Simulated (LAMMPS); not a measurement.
Molecular dynamics of a free film of Ni (fcc), 30 Å thick, normal along the third conventional axis, 2754 atoms, heated at 2.6e+12 K/s.

Method: classical MD, pair style eam/alloy, file CuNi.eam.alloy (LAMMPS).

| T (K) | potential energy (eV/atom) |
|---|---|
| 518.4 | -4.2237 |
| 570.2 | -4.2162 |
| 622.1 | -4.2081 |
| 673.9 | -4.2007 |
| 725.8 | -4.1929 |
| 777.6 | -4.1842 |
| 829.4 | -4.1766 |
| 881.3 | -4.1682 |
| 933.1 | -4.1599 |
| 985.0 | -4.1512 |
| 1037 | -4.1427 |
| 1089 | -4.1333 |
| 1140 | -4.1239 |
| 1192 | -4.1131 |
| 1244 | -4.1041 |
| 1296 | -4.0924 |
| 1348 | -4.0835 |
| 1400 | -4.0714 |
| 1452 | -4.0544 |
| 1503 | -4.0368 |
| 1555 | -4.0002 |
| 1607 | -3.8973 |
| 1659 | -3.8871 |
| 1711 | -3.8779 |

Question: Read off the melting temperature on heating, the largest step of potential energy beyond the harmonic rise.

Answer: Melting shows as the steepest step of the energy. melting temperature on heating: about 1580 K (steps of 52 K); largest step of potential energy beyond the harmonic rise: 0.096 eV/atom.
